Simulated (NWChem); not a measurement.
A series in which one site is exchanged, each optimised at PBE0/def2-SVP with NWChem, gas phase unless a solvent is named. All stand in one matching conformer (torsions within 35°), which need not be the lowest. This build's default masses of Se (78.918 u) and Br (79.917 u) are each other's, which moves their modes by up to 0.6 %. For some, no frequency run checked for a minimum. def2 effective core potentials on Cd; no spin-orbit coupling.

A: CS[Se]S (CH$_{4}$S$_{2}$Se; site = Se)
B: C[S][Be][SH] (CH₄BeS₂; site = Be)
C: C[S][Cd][SH] (CH4CdS2; site = Cd)
D: C[S][Mg][SH] (CH$_{4}$MgS$_{2}$; site = Mg)

| quantity | A | B | C | D |
|---|---|---|---|---|
| dipole (D), PBE0/def2-SVP | 0.85 | ? | 1.68 | 1.52 |
| orbital gap (eV), PBE0/def2-SVP | 5.61 | ? | 5.46 | 5.26 |
| vertical ionisation energy, ΔSCF, PBE/def2-SVP (eV) | 8.57 | ? | 8.34 | 8.29 |
| vertical ionisation energy, ΔSCF, CAM-B3LYP/def2-SVP (eV) | 9.01 | ? | 8.75 | 8.82 |

Question: What belongs in the gaps?

Answer: 
- dipole (D), PBE0/def2-SVP, B: 1.91
- orbital gap (eV), PBE0/def2-SVP, B: 6.52
- vertical ionisation energy, ΔSCF, PBE/def2-SVP (eV), B: 9.03
- vertical ionisation energy, ΔSCF, CAM-B3LYP/def2-SVP (eV), B: 9.42
